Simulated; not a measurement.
**Worked example: self-consistent single point of a (001) slab of Al (cut from a parent of space group no. 225; 4 atoms in the cell) in the unnamed code**

Computed with PBEsol, PAW files made with PBE (plane waves; the unnamed code).

Input as run:

Input for the unnamed code:
```yaml
crystal:
  lattice:
    - [2.872374, 0.000000, 0.000000]
    - [-2.872374, 2.872374, 0.000000]
    - [0.000000, 0.000000, 20.093310]
  atoms:
    - { symbol: Al, position_ang: [0.000000, 0.000000, 9.031099] }
    - { symbol: Al, position_ang: [-1.436187, 1.436187, 7.000007] }
    - { symbol: Al, position_ang: [0.000000, 0.000000, 13.093303] }
    - { symbol: Al, position_ang: [-1.436187, 1.436187, 11.062211] }
basis:
  ecutwfc: 420.0
kpoints:
  mp_grid: { grid: [15, 15, 1] }
hamiltonian:
  xc: pbesol
  pseudopotentials: { paw: { folder: ./paw }, kind: paw }
scf:
  occupations: { method: gaussian, width: 0.1 }
output:
  forces: true
  eigenvalues: true
  stress: true
```

Log, with long lists cut:

```
WARN dft: RAYON_NUM_THREADS=1 ignored (pool sized by the plan → 1); use --threads N
Pseudopotentials: kind: paw
Pseudopotential: Al, paw, valence charge 3
Crystal: 4 atoms, lattice volume = 165.781 Å³
Basis set: ecut = 420 eV, 3255 PW (Γ), exchange–correlation on 40×60×270 points (8 copies of the dense FFT grid, shifted against one another)
Bands: 10, of which v1, the nominal top of the filled ones, is band 6 counted from 1 (5 counted from 0)
Symmetry: 16 space group operations
Space group: P4/nmm (ITA 129), of the structure as read, at distance tolerance 5.5e-5 Å
k-points: 36 of 225
PAW frozen core: Al, regenerated for the run's functional, and the local potential with it
Initial density: superposition of atomic densities (neutral atoms: chi_scale 0, normalization atom)
Initial wavefunctions: pseudopotential atomic-orbital guess
Eigensolver: davidson
Functional: x = pbesol(κ = 0.804, μ = 0.12345679012345678), c = pbesol(β = 0.046)
SCF iter   1: F=—  HF=-2097.675941 eV  |F-HF|=—  |Δ(HF+E_count)|=         —  Δρ=1.74e-2  dr2=4.00e0  ethr=3.10e-3  ⟨swp⟩=7.8  Hψ=3245  notcnv=0
all-band conjugate gradients solve this SCF's bands
preconditioner: auto → LDOS
SCF iter   2: F=—  HF=-2097.098301 eV  |F-HF|=—  |Δ(HF+E_count)|=   5.78e-1  Δρ=7.79e-3  dr2=3.15e-1  ethr=3.10e-3  ⟨swp⟩=3.2  Hψ=981  notcnv=0  defer=6
SCF iter   3: F=—  HF=-2097.057824 eV  |F-HF|=—  |Δ(HF+E_count)|=   4.05e-2  Δρ=1.56e-3  dr2=1.96e-2  ethr=2.63e-3  ⟨swp⟩=3.0  Hψ=789  notcnv=0  defer=7
SCF iter   4: F=—  HF=-2097.052767 eV  |F-HF|=—  |Δ(HF+E_count)|=   5.06e-3  Δρ=5.05e-4  dr2=2.19e-3  ethr=1.63e-4  ⟨swp⟩=2.5  Hψ=670  notcnv=0  defer=7
SCF iter   5: F=—  HF=-2097.052567 eV  |F-HF|=—  |Δ(HF+E_count)|=   1.99e-4  Δρ=1.09e-4  dr2=3.29e-5  ethr=1.83e-5  ⟨swp⟩=2.1  Hψ=519  notcnv=0  defer=7
SCF iter   6: F=—  HF=-2097.052571 eV  |F-HF|=—  |Δ(HF+E_count)|=   3.11e-6  Δρ=1.21e-5  dr2=7.36e-7  ethr=2.74e-7  ⟨swp⟩=2.5  Hψ=569  notcnv=0  defer=7
SCF iter   7: F=-2097.052571 eV  HF=-2097.052571 eV  |F-HF|=7.48e-9  |Δ(HF+E_count)|=   1.46e-7  Δρ=2.65e-6  dr2=4.57e-8  ethr=8.33e-10  ⟨swp⟩=11.4  Hψ=2497  notcnv=0
SCF 1 converged in 7 iterations: F = -2097.052571 eV  dr2 = 4.57e-8
SCF converged after 7 iterations
Free energy (F): -2097.052571 eV
Harris-Foulkes:  -2097.052571 eV  (|F-HF|=7.48e-9)
Internal energy: -2097.046291 eV  (E = F + TS)
E sigma→0 (E₀):  -2097.049431 eV
Entropy (-TS):   -0.006280 eV (-1.570 meV/atom)
Fermi energy:    0.566548 eV
--- Per-component energies (eV) ---
  E_band       = -41.840140
  E_kinetic    = 84.428664
  E_local      = -1832.955815  (includes V_loc(G=0)·N_el)
  E_nonlocal   = 40.669402
  E_hartree    = 896.265381
  E_xc         = -146.190251
  E_vxc        = -112.874933  (∫ρ·V_xc dr)
  E_paw        = -1826.612018  (= ΣΔE_a)
  E_vpaw       = -13.628190  (= ΣTr[D̂ρ^β])
  E_aug_tail   = -0.000010  (compensation charges beyond the density's cutoff)
  E_ewald      = 687.271799
  E_core_change = 0.076556  (= ΣΔE_core)
  E_smearing   = -0.006280  (= −TS)
  E_closure    = 0.000000  (closes the sum)
  Σ components = -2097.052571   (vs F -2097.052571, Δ=0.00e0)
--- Forces (eV/Å), atoms counted from 1 ---
  atom   1  Al     0.00000000     0.00000000     0.08950491
  atom   2  Al     0.00000000     0.00000000    -0.10489212
  atom   3  Al    -0.00000000     0.00000000     0.10489212
  atom   4  Al     0.00000000     0.00000000    -0.08950491
  max |Σ_I F_I| component: 5.17e-26 eV/Å
--- Stress (GPa, compression-positive) ---
       -2.912301       0.000000       0.000000
        0.000000      -2.912301       0.000000
        0.000000       0.000000       0.441489
  P = ⅓ Tr σ = -1.7944 GPa (-17.944 kbar)
  The stress holds the Pulay correction. Without it, at fixed plane waves, as pw.x and ABINIT print it: P = -1.8052 GPa
--- Band table (eV; the first three rows and the last of 36) ---
  k-point 0: bands = ["-9.9998", "-8.6408", "-6.4861", "-3.6726", "-1.3554", "2.0609", "4.0826", "5.2309", "5.4203", "6.2140"]
  k-point 1: bands = ["-9.9204", "-8.5620", "-6.4081", "-3.5951", "-1.2816", "2.1330", "4.1601", "4.6237", "5.3130", "5.4879"]
  k-point 2: bands = ["-9.6824", "-8.3259", "-6.1745", "-3.3628", "-1.0606", "2.2995", "2.8559", "4.0185", "4.4218", "5.5446"]
  k-point 35: bands = ["-2.5243", "-1.8638", "-1.2485", "-0.6094", "-0.5489", "0.0672", "0.7827", "0.8719", "1.4070", "1.4382"]
```

The run converged in 7 iterations.

The starting cell has typed, rounded lattice constants, without a prior relaxation at this level. The slab is cut from that crystal, and its faces are unrelaxed. Its lattice was rescaled by up to half a per cent.
